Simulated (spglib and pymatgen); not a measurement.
```
CELL_PARAMETERS angstrom
      7.67128     0.00000     0.00000
     -3.83564     6.64352     0.00000
      0.00000     0.00000     4.13505
ATOMIC_POSITIONS crystal
  La 0.66667 0.33333 0.00000
  La 0.33333 0.66667 0.00000
  Zn 0.71179 0.00000 0.50000
  Zn 0.28821 0.28821 0.50000
  Zn 0.00000 0.71179 0.50000
  Zn 0.18770 0.00000 0.00000
  Zn 0.81230 0.81230 0.00000
  Zn 0.00000 0.18770 0.00000
  Ge 0.37790 0.00000 0.50000
  Ge 0.62210 0.62210 0.50000
  Ge 0.00000 0.37790 0.50000
```

Question: Convert this structure to an XYZ file.

Answer: 
```xyz
11
Lattice="7.6713 0.0000 0.0000 -3.8356 6.6435 0.0000 0.0000 0.0000 4.1350" Properties=species:S:1:pos:R:3 pbc="T T T"
La     3.8356     2.2145     0.0000
La     0.0000     4.4290     0.0000
Zn     5.4604     0.0000     2.0675
Zn     1.1055     1.9147     2.0675
Zn    -2.7302     4.7288     2.0675
Zn     1.4399     0.0000     0.0000
Zn     3.1157     5.3965     0.0000
Zn    -0.7200     1.2470     0.0000
Ge     2.8990     0.0000     2.0675
Ge     2.3861     4.1329     2.0675
Ge    -1.4495     2.5106     2.0675
```

Structure: Materials Project mp-20624, relaxed with DFT. (spglib and pymatgen; tolerance 0.01 Å.)
